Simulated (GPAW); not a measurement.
GPAW 25.7.0, DFT, PBE, plane waves, PAW datasets of gpaw-data 1.0.1: wurtzite GaN, atoms displaced (Ga36N36), 72 atoms. Basis and mesh were picked for this test and aren't claimed converged.

| Item | Value |
|---|---|
| cell | 9.57, 9.57, 10.37 Å; 90, 90, 120° |
| distance to the nearest atom | 1.83 to 1.95 Å |
| task | scf |
| mode.name | pw |
| mode.ecut | 500 eV |
| xc | PBE |
| k mesh | 1×1×1 |
| kpts.gamma | true |
| occupations.name | fermi-dirac |
| occupations.width | 0.001 eV |
| convergence.density (electrons an electron) | 1e-05 |
| maxiter | 150 |
| parallel.kpt | 1 |
| parallel.sl_auto | true |
| eigensolver.name | dav (default) |
| eigensolver.niter | 2 (default) |
| mixer.backend | pulay (default) |
| mixer.method | separate (default) |
| mixer.beta | 0.05 (default) |
| mixer.nmaxold | 5 (default) |
| mixer.weight | 50 (default) |
| convergence.eigenstates (eV² an electron) | 4e-08 (default) |
| convergence.energy (eV an electron) | 0.0005 (default) |
| k-points after symmetry | 1 |
| bands | 177 |
| electrons | 288 |
| plane waves | 20947 |
| coarse grid | 50*50*54 |
| symmetry operations | 1 |

It runs on a single node (Intel Xeon 6 (Granite Rapids), 96 cores on 1 socket, 2 hardware threads a core, 3 L3 cache groups, 3 NUMA nodes).

Wall times, medians of two to five repeats, each run alone on the node (launch to exit). Processes are pinned to neighbouring cores unless said otherwise. The build: conda-forge: Open MPI, OpenMP, OpenBLAS, FFTW, ScaLAPACK, ELPA; another build can shift the numbers. Scratch files lie in a memory file system.

Base settings, kept where nothing else is said: parallel.band = 1, parallel.domain = 32, parallel.augment_grids = false. Ways to run it:
- 32 ranks
- 24 ranks, parallel.domain = 24
- 8 ranks, parallel.domain = 8
- 64 ranks, parallel.band = 2, parallel.augment_grids = true
- 96 ranks, parallel.band = 2, parallel.domain = 48, parallel.augment_grids = true
- 16 ranks, parallel.domain = 16
- 48 ranks, parallel.domain = 48
- 2 ranks, parallel.domain = 2

Problem. Which of these needs the most memory in all, and which the least?

Solution. Most: 96 ranks, parallel.band = 2, parallel.domain = 48, parallel.augment_grids = true, 24 GiB; least: 2 ranks, parallel.domain = 2, 1.3 GiB (peak over all processes with shared segments and scratch files, sampled up to once a second, or the high-water mark of the largest process where that is more).

```json
[
 {"way": "2 ranks, parallel.domain = 2", "memory in all": "1.3 GiB", "wall time": "75 s"},
 {"way": "8 ranks, parallel.domain = 8", "memory in all": "2.5 GiB", "wall time": "26 s"},
 {"way": "16 ranks, parallel.domain = 16", "memory in all": "3.8 GiB", "wall time": "16 s"},
 {"way": "24 ranks, parallel.domain = 24", "memory in all": "5.7 GiB", "wall time": "14 s"},
 {"way": "32 ranks", "memory in all": "6.7 GiB", "wall time": "13 s"},
 {"way": "48 ranks, parallel.domain = 48", "memory in all": "9.0 GiB", "wall time": "11 s"},
 {"way": "64 ranks, parallel.band = 2, parallel.augment_grids = true", "memory in all": "13 GiB", "wall time": "11 s"},
 {"way": "96 ranks, parallel.band = 2, parallel.domain = 48, parallel.augment_grids = true", "memory in all": "24 GiB", "wall time": "11 s"}
]
```
